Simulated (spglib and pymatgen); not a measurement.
An unreduced description of a crystal follows.

```yaml
crystal:
  lattice:
    - [4.58533, -4.58533, 0.00000]
    - [0.00000, -4.58533, 4.58533]
    - [0.00000, -4.58533, 0.00000]
  atoms:
    - { symbol: In, position: [0.59649, 0.18739, 0.21293] }
    - { symbol: In, position: [0.59649, 0.68739, 0.21293] }
    - { symbol: In, position: [0.09649, 0.18739, 0.21293] }
    - { symbol: Tm, position: [0.09649, 0.68739, 0.21293] }
```

Question: Determine the space group and list the independent atoms.

Answer: Cubic, point group m-3m, Pearson symbol cP4, Cu3Au type structure; the primitive cell holds 4 atoms. Sites, in one of the equivalent choices of origin:

Space group Pm-3m (No. 221); a = b = c = 4.585 Å, α = β = γ = 90.00°

```csv
atom,site,symmetry,x,y,z
Tm,1a,m-3m,0.0000,0.0000,0.0000
In,3c,4/mm.m,0.0000,0.5000,0.5000
```

Structure: Materials Project mp-21177, relaxed with DFT. (spglib and pymatgen; tolerance 0.01 Å.)
